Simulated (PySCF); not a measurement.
Gas-phase reaction: 2 H3SiSiCl3 + 2 SiH3 → 3 SiH4 + 3 SiCl2

Method: PySCF energies plus ideal-gas RRHO corrections (1 bar). † marks an energy on the PBE0/def2-TZVP geometry and frequencies. MP2 and CCSD(T) freeze the core. Open shells (unrestricted): SiH3 (multiplicity 2); the rest are closed-shell singlets. B3LYP is the form with VWN-RPA correlation. H3SiSiCl3: computed as isolated molecules; such fragments, hydroxides, amides, oligomers or adducts are transient or little studied in the gas. MP2 isn't extrapolated to the basis-set limit; its ΔH°(298 K) is 136.2 kJ in def2-SVP and 136.3 kJ in def2-TZVPP. CCSD(T) isn't extrapolated to the basis-set limit. The harmonic model lacks anharmonicity and excited electronic states, which grow with temperature; levels with a mode under 35 cm⁻¹ are left out. Internal rotation in H3SiSiCl3 is treated as a harmonic vibration of one conformer, which makes the entropy rough.

ΔH° and ΔS° at 298 K: B3LYP/def2-TZVP† 43 kJ, 273 J/K; BLYP/def2-TZVP† -4 kJ, 273 J/K; CCSD(T)/def2-SVP† 88 kJ, 273 J/K; HF/def2-TZVP† 148 kJ, 273 J/K; MP2/def2-SVP† 136 kJ, 273 J/K.

With the heat capacities included, give log10 K (1 bar) at 600, 800, 1000, 1200, 2000 K from B3LYP/def2-TZVP†, BLYP/def2-TZVP†, CCSD(T)/def2-SVP†, HF/def2-TZVP†, MP2/def2-SVP†.


```
T (K)  B3LYP/def2-TZVP†  BLYP/def2-TZVP†  CCSD(T)/def2-SVP†  HF/def2-TZVP†  MP2/def2-SVP†
-----  ----------------  ---------------  -----------------  -------------  -------------
600                10.1             14.2                6.2            1.0            2.0
800                10.7             13.8                7.8            3.9            4.7
1000               11.0             13.5                8.7            5.5            6.2
1200               11.1             13.2                9.2            6.6            7.1
2000               11.1             12.4               10.0            8.4            8.7
```
